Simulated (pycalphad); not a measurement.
Effect of Ce content in Al-Ce

Source of the numbers: pycalphad with the COST 507 light-alloy database (1999); pressure 1 atm. The data set is of 1999 and partly superseded. Amounts are mole fractions of atoms.

Task: One of these alloys has its liquidus at 933 K, its solidus at 897 K, and holds fcc 1.00, AL11_CEND3L under 0.01 at 550 K. Which?
A) Al-4.504Ce (wt.%)
B) Al-0.4141Ce (wt.%)
C) Al-5.933Ce (wt.%)

Result: B, Al-0.4141Ce (wt.%). The others: Al-4.504Ce (wt.%), liquidus 926, solidus 897; Al-5.933Ce (wt.%), liquidus 923, solidus 897

Database names, with the compositions (at.%) that they take in these runs: AL11_CEND3L: Al 79 Ce 21.
